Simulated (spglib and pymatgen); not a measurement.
Simulated powder pattern, Fe Kα, λ = 1.93735 Å (kinematic, ideal powder, no thermal factors, no anomalous dispersion; the 14 strongest lines at most, above 1 %, up to 2θ = 90°):

| 2θ (°) | I/Imax (%) |
|---|---|
| 14.08 | 7.3 |
| 31.37 | 12 |
| 32.45 | 41 |
| 36.51 | 100 |
| 39.31 | 38 |
| 43.15 | 19 |
| 46.08 | 13 |
| 49.94 | 20 |
| 55.14 | 38 |
| 63.05 | 9.5 |
| 67.96 | 17 |
| 69.80 | 7.5 |
| 72.47 | 26 |
| 72.96 | 15 |

**Question.** Pick the candidate that matches the pattern.
A) Ca6Br2N3Cl, P-3m1 (No. 164), a = b = 3.7008 Å, c = 20.5145 Å, α = β = 90.00°, γ = 120.00°
B) Ba6Br2N3Cl, P-3m1 (No. 164), a = b = 4.1686 Å, c = 23.5996 Å, α = β = 90.00°, γ = 120.00°
C) Ba6Br2N3Cl, C2/m (No. 12), a = 21.7493 Å, b = 4.1856 Å, c = 8.2649 Å, α = γ = 90.00°, β = 107.01°
D) Ba6Tl2NCl, Fm-3m (No. 225), a = b = c = 11.7284 Å, α = β = γ = 90.00°

**Answer.** C, Ba6Br2N3Cl, C2/m (No. 12), a = 21.7493 Å, b = 4.1856 Å, c = 8.2649 Å, α = γ = 90.00°, β = 107.01°

Other candidates: Ba6Tl2NCl, DFT-relaxed, Materials Project mp-989542; Ca6Br2N3Cl, DFT-relaxed, Materials Project mp-1227023; Ba6Br2N3Cl, DFT-relaxed, Materials Project mp-1227977.

Structure: Materials Project mp-1227985, relaxed with DFT. Worked out with spglib and pymatgen to 0.01 Å.
